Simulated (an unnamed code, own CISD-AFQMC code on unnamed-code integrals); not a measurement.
C2HNO, SMILES `[C-]#[N+][C]O` (excited triplet) (charge 0, multiplicity 3). This triplet is an excited state, 1.18 eV above the relaxed singlet at the level B3LYP/cc-pVTZ // PBE0-D3(BJ)/def2-TZVP (unnamed code).

Cartesian coordinates (Å):
```xyz
5

C      2.2234    -0.1722    -0.0268
N      1.0288    -0.1494     0.0110
C     -0.2465    -0.1669     0.2369
O     -1.2257    -0.1478    -0.6534
H     -1.7799     0.6362    -0.5408
```
Charge 0, spin multiplicity 3.

Frozen-core correlation energies in cc-pVDZ at a geometry from PBE0-D3(BJ)/def2-TZVP, on an HF energy of -205.50786 Ha (<S^2> = 2.13). Wave-function levels are from the unnamed code, the walk from an own CISD-AFQMC code on the unnamed code integrals (time step 0.005/Ha, trial state from CCSD amplitudes, largest double 0.06).

```csv
level,correlation energy (mHa)
MP2,-519.6
CCSD,-552.4
CCSD(T),-572.1
```

Task: What correlation energy does phaseless AFQMC give, and where does it lie among these levels?

Result: -574.5 ± 0.4 mHa (one standard error). AFQMC minus each level: MP2 -54.9 mHa, CCSD -22.1 mHa, CCSD(T) -2.3 mHa. The trial state is poor here (a large double or spin contamination), so the constraint can bias the walk beyond its error bar.
